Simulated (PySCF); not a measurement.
Gas-phase reaction: 2 CClF₃ + CCl₂ ⇌ C₂F₆ + CCl₄

Computed with PySCF (xtb for GFN2) and rigid-rotor harmonic-oscillator thermochemistry at 1 bar. † marks an energy on the PBE0/def2-TZVP geometry and frequencies; other levels use their own. CCSD(T) freezes the core. All species are closed-shell singlets. CCSD(T) isn't extrapolated to the basis-set limit. Warning, large T1 diagnostic: CCl₂ (CCSD(T)/def2-SVP†).

GFN2-xTB gives ΔH°(298 K) = -214 kJ.

Problem. What do PBE/def2-TZVP†, BLYP/def2-TZVP†, CCSD(T)/def2-SVP† give?

Solution. PBE/def2-TZVP†: -217 kJ; BLYP/def2-TZVP†: -183 kJ; CCSD(T)/def2-SVP†: -246 kJ. For scale, ΔH°(298 K) is -214 kJ at this level, -240 kJ at ωB97M-V/def2-TZVP†, and runs from -280 to -183 kJ over the 19 levels computed († marks an energy on the PBE0/def2-TZVP geometry).
